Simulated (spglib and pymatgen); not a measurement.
An unreduced description of a crystal follows.

```xyz
10
Lattice="-3.2339 -0.2149 -4.4261 8.0234 7.4472 1.4495 6.5905 2.3857 -0.1069" Properties=species:S:1:pos:R:3 pbc="T T T"
B      7.9054     6.6521    -0.6099
B      5.0604     4.2476     0.1610
B      1.5218     1.0588     0.0426
B     10.0567     8.2723    -2.2700
Ca     3.5469     2.5364    -1.7792
Ca     6.3919     4.9408    -2.5501
Rh     9.8350     7.5132    -0.3665
Rh     8.1271     7.4112    -2.5134
Rh     6.9900     5.1087     0.4044
Rh     6.1826     2.5834    -0.3076
```

**Question.** Find the space group, the conventional cell and the occupied Wyckoff positions.

**Answer.** Orthorhombic, point group mmm, Pearson symbol oF40; the primitive cell holds 10 atoms. Sites, in one of the equivalent choices of origin:

Space group Fddd, origin choice 1 (No. 70); a = 5.913 Å, b = 9.242 Å, c = 10.542 Å, α = β = γ = 90.00°

```tsv
atom	site	symmetry	x	y	z
Ca	8a	222	0.0000	0.0000	0.0000
B	16f	.2.	0.0000	0.3243	0.0000
Rh	16g	..2	0.0000	0.0000	0.3697
```

The structure is the DFT-relaxed one (GGA, GGA+U or r2SCAN) of Materials Project entry mp-8431. (spglib and pymatgen; tolerance 0.01 Å.)
